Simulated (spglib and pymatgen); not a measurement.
Here is the system:

```
CsGa9Au5
1.0
    7.82839     0.00000     0.00000
   -3.91420     6.77958     0.00000
    0.00000     0.00000    12.41851
Cs Ga Au
2 18 10
Direct
  0.00000   0.00000   0.00000
  0.00000   0.00000   0.50000
  0.92284   0.46142   0.90224
  0.07716   0.53858   0.09776
  0.46142   0.92284   0.40224
  0.53858   0.07716   0.59776
  0.53858   0.46142   0.90224
  0.46142   0.53858   0.09776
  0.07716   0.53858   0.40224
  0.92284   0.46142   0.59776
  0.53858   0.07716   0.90224
  0.46142   0.92284   0.09776
  0.46142   0.53858   0.40224
  0.53858   0.46142   0.59776
  0.61157   0.80578   0.75000
  0.38843   0.19422   0.25000
  0.80578   0.61157   0.25000
  0.19422   0.38843   0.75000
  0.19422   0.80578   0.75000
  0.80578   0.19422   0.25000
  0.33333   0.66667   0.91668
  0.66667   0.33333   0.08332
  0.66667   0.33333   0.41668
  0.33333   0.66667   0.58332
  0.80967   0.61935   0.75000
  0.19033   0.38065   0.25000
  0.19032   0.80967   0.25000
  0.80968   0.19033   0.75000
  0.38065   0.19032   0.75000
  0.61935   0.80968   0.25000
```

Find the space group, the conventional cell and the occupied Wyckoff positions.

Hexagonal, point group 6/mmm, Pearson symbol hP30; the primitive cell holds 30 atoms. Sites, in one of the equivalent choices of origin:

Space group P6₃/mmc (No. 194); a = b = 7.828 Å, c = 12.419 Å, α = β = 90.00°, γ = 120.00°

```json
[
 {"atom": "Cs", "site": "2a", "symmetry": "-3m.", "x": "0.0000", "y": "0.0000", "z": "0.0000"},
 {"atom": "Ga", "site": "12k", "symmetry": ".m.", "x": "0.0772", "y": "0.5386", "z": "0.0978"},
 {"atom": "Ga", "site": "6h", "symmetry": "mm2", "x": "0.3884", "y": "0.1942", "z": "0.2500"},
 {"atom": "Au", "site": "4f", "symmetry": "3m.", "x": "0.6667", "y": "0.3333", "z": "0.0833"},
 {"atom": "Au", "site": "6h", "symmetry": "mm2", "x": "0.1903", "y": "0.3807", "z": "0.2500"}
]
```

Coordinates from mp-1192476 of the Materials Project (computed, not measured). Analysis: spglib and pymatgen, 0.01 Å.
